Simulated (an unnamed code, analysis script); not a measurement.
# LiVSe2: energy and field at fixed moment, checked by hand

Runs at fixed total moment give both an energy and the field that holds the moment. Check by hand that one is the integral of the other for LiVSe2, and predict a withheld energy.

Main program and level: unnamed code; LDA, PAW set soft_1 (files made for PBE).

## (1) The starting structure

It takes space group P-3m1 (No. 164, trigonal). The conventional cell has a = 3.534 Å, b = 3.534 Å, c = 6.459 Å, α = 90.00°, β = 90.00°, γ = 120.00°. Nearest to Li lie 6 Se at 2.67 Å. Nearest to V lie 6 Se at 2.54 Å. Se has 3 V at 2.54 Å and 3 Li at 2.67 Å nearest. Farther neighbours and most contacts between anions are not listed.

The cell comes from the Materials Project, a database of computed structures, and the real compound, where it exists, may take another one.

## (2) One of the runs

File input.yaml:

```yaml
crystal:
  lattice:
    - [3.5342255681, 0.0, 0.0]
    - [-1.767112784, 3.0607291247, 0.0]
    - [0.0, 0.0, 6.459159]
  atoms:
    - { symbol: Li, position: [0.0, 0.0, 0.5] }
    - { symbol: V, position: [0.0, 0.0, 0.0], spin: 0.357 }
    - { symbol: Se, position: [0.33333333, 0.66666667, 0.233269] }
    - { symbol: Se, position: [0.66666667, 0.33333333, 0.766731] }
magnetization:
  spin_polarized: true
  initial_magnetization: 0.357
  spin_locking: { lock_magnetization: hard }
kpoints:
  mp_grid: { grid: [13, 13, 6] }
hamiltonian:
  xc: lda
  pseudopotentials: { kind: paw, paw: { folder: soft_1 }, xc_functional: pbe }
scf:
  occupations: { method: fermi_dirac, width: 0.05 }
  max_iter: 120
  convergence: { dr2_threshold: 1.0e-08 }
  lower_state_search: "off"
basis:
  ecutwfc: 420.0
```

On the command line:

```console
dft run input.yaml --threads 1 --pin off --max-ram 2560MiB --backend cpu --events-out ev --progress --plain --runs-dir out
```

Numbers of over 12 decimals in the logs are rounded to 6 here.

Log:

```text
Engine: dft, aarch64-unknown-linux-gnu
Pseudopotentials: kind: paw
Pseudopotential: Li, paw, valence charge 3, recommended cutoff 420 eV (normal), soft_1/Li.paw
Pseudopotential: V, paw, valence charge 13, recommended cutoff 420 eV (normal), soft_1/V.paw
Pseudopotential: Se, paw, valence charge 16, recommended cutoff 420 eV (normal), soft_1/Se.paw
Functional definition: SPW92
[...]
E_nonlocal   = -633.830042
  E_hartree    = 3476.114488
  E_xc         = -293.431021
  E_vxc        = -338.988745  (∫ρ·V_xc dr)
  E_paw        = -5187.811315  (= ΣΔE_a)
  E_vpaw       = -618.977644  (= ΣTr[D̂ρ^β])
  E_aug_tail   = 0.000402  (compensation charges beyond the density's cutoff)
  E_ewald      = -4800.111312
  E_core_change = 4.780870  (= ΣΔE_core)
  E_smearing   = -0.026662  (= −TS)
  E_closure    = 0.000000  (closes the sum)
  Σ components = -13832.195797   (vs F -13832.195797, Δ=0.00e0)
[key lines of the parts left out:]
SCF converged after 13 iterations
Magnetization: 0.3570 μB (24.1785 up, 23.8215 down)
Free energy (F): -13832.195797 eV
Fermi energy:    9.875617 (↑ 9.908604, ↓ 9.842631) eV
```

The job ended after 28 s (1 thread of Arm Neoverse V2, shared host; peak memory 0.54 GiB).

## (3) The table

The runs differ in the fixed total moment M alone. Energies count from a run without spin. The field is B = (E_F↑ − E_F↓)/2μB.

| M (μB a cell) | E (meV a cell) | B (T) |
| --- | --- | --- |
| 0.357 | 7.66 | 570 |
| 0.714 | 16.79 | 241 |
| 1.071 | 16.94 | -198 |
| 1.429 | ? | -229 |
| 1.786 | 12.95 | 599 |
| 2.143 | 80.85 | 8651 |
| 2.5 | 319.66 | 14434 |

Wanted: E at M = 1.429 μB.

## (4) The relation

Moving δN electrons from the down to the up channel costs (E_F↑ − E_F↓) δN and raises M by 2 μB δN, so dE/dM = (E_F↑ − E_F↓)/2μB = B, and one tesla is 0.05788 meV per μB. Between neighbours the trapezoid rule gives ΔE ≈ ½ (B₁ + B₂) ΔM × 0.05788:

| from M | to M | ΔE by the rule (meV) | ΔE of the runs (meV) |
| --- | --- | --- | --- |
| 0.357 | 0.714 | 8.38 | 9.13 |
| 0.714 | 1.071 | 0.45 | 0.14 |
| 1.071 | 1.429 | -4.42 | ? |
| 1.429 | 1.786 | 3.82 | ? |
| 1.786 | 2.143 | 95.58 | 67.90 |
| 2.143 | 2.5 | 238.53 | 238.81 |

So E(1.429) ≈ 16.94 + ½ × (-198 + -229) × 0.358 × 0.05788 = 12.51 meV.

## (5) Where the field vanishes

B changes sign from negative to positive between 1.429 and 1.786 μB, a minimum of E. Linear interpolation puts B = 0 at M = 1.429 + 229 × 0.357 / 828 = 1.53 μB.

## (6) Results

| Quantity | Value |
| --- | --- |
| predicted energy | 12.5 meV |
| computed energy | 11.5 meV |
| moment at B = 0, by hand and by a free run | 1.53 and 1.60 μB |

The rule predicts 12.51 meV, and the run gave 11.51 meV; the trapezoid rule takes B as linear between the points. A free run settled at 1.60 μB, against 1.53 μB by hand. Among the visible rows the rule misses from 1.786 to 2.143 μB: there B bends sharply or the runs change branch. Only parallel starts were used; spin–orbit coupling and spin fluctuations are left out. Energies are free energies at a smearing of 0.05 eV, and with partly filled levels differences shift, at times strongly, as the smearing goes to zero. In doubt: the program's search for lower states was switched off, so a lower magnetic state than those reached may exist.

[Logs and program files are shortened in this print: banners, set-up blocks, solver, clock and traceback lines can be left out without a mark of their own.]

[Logs are printed without paths, hosts, clocks, repeated set-up lines and the standing remarks that a program may print on its own settings, such as how far it seeks lower states.]

[Hosts, paths, dates, database ids (printed as entryN), source tags and the programs' standing remarks are cut or masked in the printed files.]
